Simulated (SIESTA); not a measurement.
Worked example: self-consistent single point of CdSe (Imm2, 2 atoms in the cell) in SIESTA.

Computed with LDA PW92, numerical atomic orbitals DZP, PseudoDojo LDA standard norm-conserving potentials (rewritten from UPF to PSML) run with SIESTA.

The change in words: 1 x 1 x 1 supercell, one Se atom moved by 0.02 angstrom along z. Reference geometry:
```
CdSe
1.0
    0.00000     3.04013     3.04013
    3.04013     0.00000     3.04013
    3.04013     3.04013     0.00000
Cd Se
1 1
Direct
  0.00000   0.00000   0.00000
  0.25000   0.25000   0.25000
```

Reference input (self-consistent single point, DFT, LDA PW92, numerical atomic orbitals DZP, PseudoDojo LDA standard norm-conserving potentials (rewritten from UPF to PSML)): XC.functional = LDA; XC.authors = PW92; potentials = PseudoDojo LDA standard; PAO.BasisSize = DZP; PAO.EnergyShift = 0.005 Ry; MeshCutoff = 300 Ry; kgrid.MonkhorstPack = 7 7 7; OccupationFunction = FD; ElectronicTemperature = 0.01 eV; MaxSCFIterations = 150; SCF.Mixer.Method = Broyden; SCF.Mixer.Weight = 0.25. This run's input differs from it in these lines:

```diff
@@ -19,3 +19,3 @@
      0.000000000    0.000000000    0.000000000  1
-     2.872501817    2.872501817    2.872501817  2
+     2.872501817    2.872501817    2.910292451  2
 %endblock AtomicCoordinatesAndAtomicSpecies
```

Log, with long lists cut:

```
        iscf     Eharris(eV)        E_KS(eV)     FreeEng(eV)     dDmax    Ef(eV) dHmax(eV)
   scf:    1    -8058.929273    -8064.867537    -8064.867537  1.466505 -4.373605  9.848343
   scf:    2    -8067.595578    -8066.447669    -8066.447669  0.224217 -4.315565  3.824541
   scf:    3    -8066.808463    -8066.695940    -8066.695940  0.129116 -4.286198  0.525697
   scf:    4    -8066.693324    -8066.696257    -8066.696257  0.029785 -4.544163  0.394828
   scf:    5    -8066.699508    -8066.698044    -8066.698044  0.007407 -4.483399  0.201364
   scf:    6    -8066.698855    -8066.698475    -8066.698475  0.003667 -4.461198  0.126418
   scf:    7    -8066.698890    -8066.698711    -8066.698711  0.003753 -4.437079  0.046232
   scf:    8    -8066.698768    -8066.698744    -8066.698744  0.001551 -4.426922  0.012548
   scf:    9    -8066.698748    -8066.698747    -8066.698747  0.000469 -4.423631  0.001789
   scf:   10    -8066.698747    -8066.698747    -8066.698747  0.000074 -4.423067  0.000770
SCF Convergence by DM+H criterion
max |DM_out - DM_in|         :     0.0000741903
max |H_out - H_in|      (eV) :     0.0007703423
SCF cycle converged after 10 iterations

Using DM_out to compute the final energy and forces

siesta: E_KS(eV) =            -8066.6987

siesta: E_KS - E_eggbox =     -8066.6987

siesta: Atomic forces (eV/Ang):
     1   -0.000000   -0.000000    0.109449
     2    0.000000    0.000000   -0.100937
   Tot    0.000000    0.000000    0.008511
   Max    0.109449
   Res    0.060783    sqrt( Sum f_i^2 / 3N )
   Max    0.109449    constrained

Stress tensor Voigt[x,y,z,yz,xz,xy] (kbar):       16.06       16.06       16.17       -0.00       -0.00        3.62
(Free)E + p*V (eV/cell)    -8067.2634
Target enthalpy (eV/cell)    -8066.6987

siesta: Program's energy decomposition (eV):
siesta: FreeEng =     -8066.698747

   [... lines left out ...]
siesta: Cell volume =         56.195859 Ang**3
siesta:         -16.09799613        -14.55839481  kBar
   [... lines left out ...]
               4dxz    4dx2-y2
   2 16.202   1.681   0.093   1.250   1.250   1.250   0.171   0.170   0.171
              2.001   2.001   2.001   2.001   2.001   0.039   0.039   0.024

              0.039   0.023

mulliken: Qtot =       36.000

Mulliken Atomic Populations:
Atom #   charge [q] valence [e]  Species
     1     0.201962   19.798038  Cd
     2    -0.201962   16.201962  Se
 Total     0.000000
```

The run converged in 10 iterations. Against the reference run the free energy is nearly the same (within 1 meV/atom), the pressure hardly changes (-1.65 to -1.61 GPa), the largest force goes from 0.000 to 0.109 eV/Å and the gap on the mesh goes from 0.607 to 0.592 eV.

The starting cell has typed, rounded lattice constants, without a prior relaxation at this level. Its lattice was rescaled by up to half a per cent. For this run, on top of that: 1 x 1 x 1 supercell, one Se atom moved by 0.02 angstrom along z. Values carry the incompleteness of an atom-centred basis.
